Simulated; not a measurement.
The crystal is As (honeycomb monolayer).

The cell holds 2 atoms: 2 As. Its edges and angles: a = 3.580 Å, b = 3.580 Å, c = 26.000 Å, α = 90.0°, β = 90.0°, γ = 120.0°. Vacuum lies along c.

```xyz
2
Lattice="3.5796 0.0000 0.0000 -1.7898 3.1000 0.0000 0.0000 0.0000 26.0000" Properties=species:S:1:pos:R:3
As    0.0000    2.0667   13.6967
As    1.7898    1.0333   12.3033
```

The structure was relaxed with PBE-D3(BJ). The runs that relaxed it are not among those shown.

Gaps computed with an electronic-structure code without a self-energy: PBE 1.57 eV, PBE+SOC 1.44 eV and HSE06 2.19 eV.

Question: What gap should G0W0 on PBE give (6×6×1 mesh, 425 empty bands, screening to 75 eV, PAW set soft_1 files)?

About 2.43 eV: on its mesh the run moves the gap from 1.58 eV by +0.86 eV. Among the scalar-relativistic levels given, HSE06 is nearest (−0.24 eV). Spin-orbit coupling is not in that value; its −0.13 eV at the PBE level would bring it to about 2.31 eV. Bands and cutoff are finite, so the gap is not at the basis limit. The miss can reach some tenths of an eV and take either sign; the mesh is an error of its own. The mesh in the plane is coarse for a sheet; gap and any exciton binding can still move on denser ones. The many-body steps are scalar-relativistic: spin-orbit coupling is not in them.

Measured cost of this study's runs, whether or not they are used above (As, 2 atoms, k-mesh 6×6×1, cutoff 420 eV), all on 4 threads of Arm Neoverse V1, shared host:

| run | level | empty bands | screening cutoff | frequencies | wall time |
| --- | --- | --- | --- | --- | --- |
| SCF and bands | PBE | – | – | – | 1.9 s |
| G0W0 | PBE | 425 | 75 eV | contour deformation | 1.8 min |
| SCF and bands | HSE06 | – | – | – | 42 s |
| SCF and bands | PBE, spin-orbit | – | – | – | 7.2 s |

[Paths, hosts, dates, memory and timing lines, banners, echoed tables and standing remarks are left out of the program output.]

[Logs are printed without paths, hosts, clocks, repeated set-up lines and the standing remarks that a program may print on its own settings, such as how far it seeks lower states.]

[Runs of the session that timed out or met a known fault of the program may be left out.]

[Cells called generated may have been cut or substituted from an entry of the Crystallography Open Database or the Materials Project.]

[Hosts, paths, dates, database ids (printed as entryN), source tags and the programs' standing remarks are cut or masked in the printed files.]
